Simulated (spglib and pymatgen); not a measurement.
**Sr2CrClO4 in Pbcm**

Space group Pbcm (No. 57); a = 6.6088 Å, b = 7.5586 Å, c = 11.5665 Å, α = β = γ = 90.00°

```tsv
atom	site	symmetry	x	y	z
Sr	4d	..m	0.3634	0.0344	0.2500
Sr	4c	2..	0.1228	0.7500	0.0000
Cr	4c	2..	0.3748	0.2500	0.0000
Cl	4d	..m	0.0149	0.3224	0.2500
O	8e	1	0.5333	0.2687	0.1187
O	8e	1	0.2159	0.0761	0.0328
```

**Question.** How many optical modes are there at Γ, of which symmetry, and which show in IR and Raman spectra?

**Answer.** Point group mmm, 32 atoms in the primitive cell, 96 modes. Γ = 12Ag + 14B1g + 12B2g + 10B3g + 10Au + 12B1u + 14B2u + 12B3u. Acoustic: B1u + B2u + B3u. IR active: 11B1u + 13B2u + 11B3u. Raman active: 12Ag + 14B1g + 12B2g + 10B3g. Silent: 10Au. (Labels as in phonopy's character tables, standard setting.)

The structure is the DFT-relaxed one (GGA, GGA+U or r2SCAN) of Materials Project entry mp-693892. Analysis: spglib and pymatgen, 0.01 Å.
